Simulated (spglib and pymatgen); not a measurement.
## HfTa(PO$_{4}$)$_{3}$: a form to analyse

A powder of HfTa(PO4)3 is trigonal.

Simulated powder pattern, Cu Kα, λ = 1.54184 Å (kinematic, ideal powder, no thermal factors, no anomalous dispersion; the 18 strongest lines at most, above 1 %, up to 2θ = 90°):

```tsv
2θ (°)	I/Imax (%)
13.95	32
19.46	100
20.08	87
23.29	22
28.10	55
31.10	41
34.78	38
35.15	28
44.70	15
45.60	22
46.47	10
47.63	14
51.11	21
54.68	16
54.94	20
58.10	9.8
59.58	14
62.12	11
```

Index the lines and give the lattice centring and cell parameters.

Centring R, a = 8.844 Å, b = 8.844 Å, c = 22.720 Å, α = 90.00°, β = 90.00°, γ = 120.00°. Lines: 13.95° (0 1 -1 2), 19.46° (1 0 -1 4), 20.08° (1 1 -2 0), 23.29° (1 1 -2 3), 28.10° (0 2 -2 4), 31.10° (1 1 -2 6), 34.78° (2 1 -3 4), 35.15° (3 0 -3 0), 44.70° (1 2 -3 8), 45.60° (1 3 -4 4), 46.47° (0 2 -2 10), 47.63° (2 2 -4 6), 51.11° (2 1 -3 10), 54.68° (3 2 -5 4), 54.94° (4 1 -5 0), 58.10° (0 1 -1 14)+(0 4 -4 8), 59.58° (1 3 -4 10), 62.12° (2 0 -2 14)+(2 3 -5 8). The structure behind the pattern has space group R3c, hexagonal axes (No. 161); the lines alone need not fix it.

Coordinates from mp-2713724 of the Materials Project (computed, not measured). Analysis: spglib and pymatgen, 0.01 Å.
